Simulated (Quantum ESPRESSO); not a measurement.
```yaml
crystal:
  lattice:
    - [0.00000, 5.77670, 5.77670]
    - [5.77670, 0.00000, 5.77670]
    - [5.77670, 5.77670, 0.00000]
  atoms:
    - { symbol: Cs, position: [0.75000, 0.75000, 0.75000] }
    - { symbol: Cs, position: [0.25000, 0.25000, 0.25000] }
    - { symbol: Na, position: [0.50000, 0.50000, 0.50000] }
    - { symbol: Sb, position: [0.00000, 0.00000, 0.00000] }
    - { symbol: Br, position: [0.75579, 0.24421, 0.24421] }
    - { symbol: Br, position: [0.24421, 0.75579, 0.75579] }
    - { symbol: Br, position: [0.24421, 0.75579, 0.24421] }
    - { symbol: Br, position: [0.75579, 0.24421, 0.75579] }
    - { symbol: Br, position: [0.24421, 0.24421, 0.75579] }
    - { symbol: Br, position: [0.75579, 0.75579, 0.24421] }
```
The geometry is a computed Materials Project entry, not a measured one. It is Cs2NaSbBr6 in Fm-3m; whether this form has been observed was not checked. Stability against distortions was not tested.

A lattice sum over point charges, one formal value an element (Cs +1, Na +1, Sb +3, Br -1), with no Sternheimer factor, costs far less than a self-consistent run. Taken along the main axis of each site's self-consistent tensor, it gives:

```csv
site,"V along that axis, point charges (a.u.)"
"Br (atoms 5, 6, 7, 8, 9, 10)",0.035
```

Problem. How do the values of PBE PAW (JTH datasets; density from pw.x of a modified build of Quantum ESPRESSO, gradients reconstructed from it by a script) compare?

Solution. 
| site | Vzz, PAW (a.u.) | PAW over point charges |
|---|---|---|
| Br | 2.543 | 73 |
  Cores are frozen. Against all-electron runs on small test molecules, this scheme's |Vzz| missed by −5 % on Br.
